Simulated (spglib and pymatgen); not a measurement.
# Sm₄In₂₁Pd₁₀ in C2/m

```cif
data_In42Pd20Sm8
_chemical_formula_sum 'Sm8 In42 Pd20'
_space_group_name_H-M_alt 'C2/m'
_space_group_IT_number 12
_space_group_name_Hall '-C 2y'
_cell_length_a 23.20375
_cell_length_b 4.49187
_cell_length_c 17.34614
_cell_angle_alpha 90.000
_cell_angle_beta 124.569
_cell_angle_gamma 90.000
loop_
_atom_site_label
_atom_site_type_symbol
_atom_site_symmetry_multiplicity
_atom_site_Wyckoff_symbol
_atom_site_fract_x
_atom_site_fract_y
_atom_site_fract_z
_atom_site_occupancy
Sm1 Sm 4 i 0.23000 0.00000 0.32710 1
Sm2 Sm 4 i 0.12230 0.00000 0.83180 1
In1 In 2 b 0.00000 0.50000 0.00000 1
In2 In 4 i 0.11600 0.00000 0.05120 1
In3 In 4 i 0.45780 0.00000 0.13330 1
In4 In 4 i 0.06350 0.00000 0.29600 1
In5 In 4 i 0.36880 0.00000 0.30160 1
In6 In 4 i 0.01160 0.00000 0.59380 1
In7 In 4 i 0.24860 0.50000 0.20590 1
In8 In 4 i 0.11630 0.50000 0.20530 1
In9 In 4 i 0.39870 0.00000 0.50340 1
In10 In 4 i 0.20170 0.00000 0.50360 1
In11 In 4 i 0.29890 0.00000 0.00000 1
Pd1 Pd 4 i 0.25090 0.00000 0.11510 1
Pd2 Pd 4 i 0.02500 0.00000 0.11060 1
Pd3 Pd 4 i 0.34680 0.00000 0.61340 1
Pd4 Pd 4 i 0.13840 0.00000 0.60640 1
Pd5 Pd 4 i 0.49360 0.00000 0.31330 1
```

How many optical modes are there at Γ, of which symmetry, and which show in IR and Raman spectra?

Point group 2/m, 35 atoms in the primitive cell, 105 modes. Γ = 34Ag + 17Bg + 18Au + 36Bu. Acoustic: Au + 2Bu. IR active: 17Au + 34Bu. Raman active: 34Ag + 17Bg. Silent: none. (Labels as in phonopy's character tables, standard setting.)

Structure: Materials Project mp-1179485, relaxed with DFT. By spglib and pymatgen, symprec 0.01 Å.
